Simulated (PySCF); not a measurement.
Gas-phase reaction: 2 GeH₄ + 2 OH ⇌ Ge₂H₆ + 2 H₂O

Computed with PySCF and rigid-rotor harmonic-oscillator thermochemistry at 1 bar. † marks an energy on the PBE0/def2-TZVP geometry and frequencies; other levels use their own. CCSD(T) freezes the core. 6-31G* has spherical d functions here. Open shells (unrestricted): OH (multiplicity 2); the rest are closed-shell singlets. Spin-orbit splitting is ignored; it lowers the true energy and changes the entropy of OH. B3LYP is the form with VWN-RPA correlation. Ge: all electrons, no relativistic terms. CCSD(T) isn't extrapolated to the basis-set limit.

```
level                ΔH°(298 K), kJ
-------------------  --------------
B3LYP/6-31G*                   -490
B3LYP/def2-TZVP†                  …
BLYP/def2-TZVP†                -531
CCSD(T)/def2-TZVPP†               …
HF/def2-TZVP†                  -324
M06-2X/def2-TZVP†              -559
PBE/def2-SVP                      …
PBE0/def2-TZVP                    …
r2SCAN/def2-TZVP†              -534
```

Fill in the missing entries.


- B3LYP/def2-TZVP†, ΔH°(298 K), kJ: -524
- CCSD(T)/def2-TZVPP†, ΔH°(298 K), kJ: -552
- PBE/def2-SVP, ΔH°(298 K), kJ: -557
- PBE0/def2-TZVP, ΔH°(298 K), kJ: -544
